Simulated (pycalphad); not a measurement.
## Effect of Al content in Mg-Li-Al

Source of the numbers: pycalphad with the COST 507 light-alloy database (1999); pressure 1 atm. These are 1990s assessments: newer ones move some temperatures and phases. Amounts are mole fractions of atoms.

```csv
alloy,liquidus (K),first solid,solidus (K),phases at 510 K
Mg-6.07Li-0.3Al (at.%),909,hcp,900,hcp 1.00
Mg-6.07Li-0.45Al (at.%),908,hcp,897,hcp 1.00
Mg-6.07Li-0.6Al (at.%),907,hcp,894,"hcp 1.00, ALLI under 0.01"
Mg-6.07Li-0.9Al (at.%),905,hcp,887,"hcp 0.99, ALLI 0.01"
Mg-6.07Li-1.2Al (at.%),903,hcp,881,"hcp 0.99, ALLI 0.01"
Mg-6.07Li-2.4Al (at.%),897,hcp,853,"hcp 0.97, ALLI 0.03"
```

Database names, with the compositions (at.%) that they take in these runs: ALLI: Li 49 Al 48 Mg 1.
